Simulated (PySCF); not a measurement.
C₂H₂, SMILES [C]=C (connectivity only; charge and spin as stated), neutral, multiplicity 1.

Coordinates come from a PBE0-D3(BJ)/def2-TZVPD optimisation. The isomer is the one that the SMILES or the coordinates give; other isomers of the formula were not compared.

These are PBE/def2-TZVPD (PySCF) values and carry that method's errors.

The total energy is -77.17978 hartree. The point group is C2v and the highest occupied level is -6.96 eV. The lowest empty level is -4.00 eV. The orbital gap is 2.97 eV. The dipole moment comes out as 2.58 D and the quadrupole, principal values (traceless, Buckingham form, about the centre of nuclear charge) comes out as -1.96, -1.87, 3.83 D·Å. The mean static polarisability comes out as 24.9 bohr³ (3.69 Å³) and the polarisability, principal values is 20.9, 22.8, 31.1 bohr³.
